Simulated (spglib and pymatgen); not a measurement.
# HoCrO$_{4}$: a form to analyse

```
HoCrO4
1.0
   -2.49137     2.49137     5.58519
    2.49137    -2.49137     5.58519
    2.49137     2.49137    -5.58519
Ho Cr O
2 2 8
Direct
  0.50000   0.50000   0.00000
  0.25000   0.75000   0.50000
  0.00000   0.00000   0.00000
  0.75000   0.25000   0.50000
  0.66401   0.06743   0.88692
  0.81743   0.43051   0.90342
  0.18051   0.77709   0.11308
  0.52709   0.91401   0.09658
  0.08599   0.18257   0.61308
  0.93257   0.81949   0.59658
  0.56949   0.47291   0.38692
  0.22291   0.33599   0.40342
```

Question: Give the reciprocal lattice vectors (with 2π) and the volume of the Brillouin zone.

Answer: rows in 1/Å:
```
0.0000  1.2610  0.5625
1.2610  0.0000  0.5625
1.2610  1.2610  0.0000
```

Zone volume 1.789 Å⁻³.

Question: Reduce the Γ-centred 12×12×12 Monkhorst–Pack mesh by symmetry and time reversal: how many points are left?

Answer: 242 of 1728.

Question: Which high-symmetry points and path would a band plot use?

Answer: One answer among several that fit: the path of Hinuma et al. (seekpath, lattice type tI2): Γ–X, X–P, P–N, N–Γ, Γ–M, M–S, S_0–Γ, X–R, G–M.

```csv
point,k1,k2,k3
Γ,0.0000,0.0000,0.0000
X,0.0000,0.0000,0.5000
P,0.2500,0.2500,0.2500
N,0.0000,0.5000,0.0000
M,0.5000,0.5000,-0.5000
S,0.2997,0.7003,-0.2997
S_0,-0.2997,0.2997,0.2997
R,-0.0995,0.0995,0.5000
G,0.5000,0.5000,-0.0995
```

The structure is the DFT-relaxed one (GGA, GGA+U or r2SCAN) of Materials Project entry mp-19055. (spglib and pymatgen; tolerance 0.01 Å.)
